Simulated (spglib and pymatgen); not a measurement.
The cell below is in an arbitrary setting: basis, origin, orientation and order of atoms are not standard.

```
CELL_PARAMETERS angstrom
     -1.95428    -6.64827     0.16003
      8.54451    -2.48472     1.12060
      2.94203    -0.74893     4.81431
ATOMIC_POSITIONS crystal
  Co 0.35293 0.58258 0.22887
  Co 0.35293 0.58258 0.72887
  Co 0.85293 0.08258 0.74823
  Co 0.85293 0.08258 0.24823
  H  0.85293 0.58258 0.73855
  H  0.85293 0.58258 0.23855
  H  0.35293 0.08258 0.23855
  H  0.56653 0.49867 0.75046
  H  0.26902 0.79618 0.95295
  H  0.35293 0.08258 0.73855
  H  0.06653 0.99867 0.39446
  H  0.43684 0.36898 0.38015
  H  0.63933 0.16649 0.22664
  H  0.76902 0.29618 0.59695
  H  0.43684 0.79618 0.45295
  H  0.06653 0.16649 0.72664
  H  0.93684 0.29618 0.09695
  H  0.13933 0.66649 0.58264
  H  0.93684 0.86898 0.02415
  H  0.56653 0.66649 0.08264
  H  0.26902 0.36898 0.88015
  H  0.76902 0.86898 0.52415
  H  0.13933 0.49867 0.25046
  H  0.63933 0.99867 0.89446
  Zr 0.69151 0.42116 0.14997
  Zr 0.19151 0.92116 0.14997
  Zr 0.69151 0.74400 0.32713
  Zr 0.19151 0.24400 0.32713
  Zr 0.51435 0.24400 0.82713
  Zr 0.51435 0.92116 0.64997
  Zr 0.01435 0.42116 0.64997
  Zr 0.01435 0.74400 0.82713
```

Question: Determine the space group and list the independent atoms.

Answer: Tetragonal, point group 4/mmm, Pearson symbol tP32; the primitive cell holds 32 atoms. Sites, in one of the equivalent choices of origin:

Space group P4/ncc, origin choice 1 (No. 130); a = 6.9314 Å, b = 6.9314 Å, c = 5.6916 Å, α = 90.00°, β = 90.00°, γ = 90.00°

| atom | site | symmetry | x | y | z |
|---|---|---|---|---|---|
| Zr | 8f | ..2 | 0.1614 | 0.1614 | 0.2500 |
| Co | 4c | 4.. | 0.0000 | 0.5000 | 0.0097 |
| H | 4b | -4.. | 0.0000 | 0.0000 | 0.0000 |
| H | 16g | 1 | 0.2136 | 0.4161 | 0.0720 |

Coordinates from mp-643923 of the Materials Project (computed, not measured). Analysis: spglib and pymatgen, 0.01 Å.
